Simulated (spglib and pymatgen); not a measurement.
Simulated powder pattern, Co Kα, λ = 1.79026 Å (kinematic, ideal powder, no thermal factors, no anomalous dispersion; the 14 strongest lines at most, above 1 %, up to 2θ = 90°):

```csv
2θ (°),I/Imax (%)
21.04,12
22.43,28
23.88,76
30.94,57
36.87,54
40.26,28
44.40,20
45.78,16
48.88,100
55.73,41
68.71,17
74.90,18
78.46,27
86.53,11
```

To which candidate does the pattern belong?
(A) K3MnH5, I4/mcm (No. 140), a = b = 7.6577 Å, c = 11.6229 Å, α = β = γ = 90.00°
(B) K2MnF6, P6₃mc (No. 186), a = b = 5.6615 Å, c = 9.2052 Å, α = β = 90.00°, γ = 120.00°
(C) Li2MnF6, P4₂/mnm (No. 136), a = b = 4.5369 Å, c = 8.7034 Å, α = β = γ = 90.00°
(D) NaMnF3, Pnma (No. 62), a = 5.7283 Å, b = 7.9448 Å, c = 5.4855 Å, α = β = γ = 90.00°

B, K2MnF6, P6₃mc (No. 186), a = b = 5.6615 Å, c = 9.2052 Å, α = β = 90.00°, γ = 120.00°

Other candidates: NaMnF3, DFT-relaxed, Materials Project mp-560242; K3MnH5, DFT-relaxed, Materials Project mp-643245; Li2MnF6, DFT-relaxed, Materials Project mp-754966.

Structure: Materials Project mp-560127, relaxed with DFT. Worked out with spglib and pymatgen to 0.01 Å.
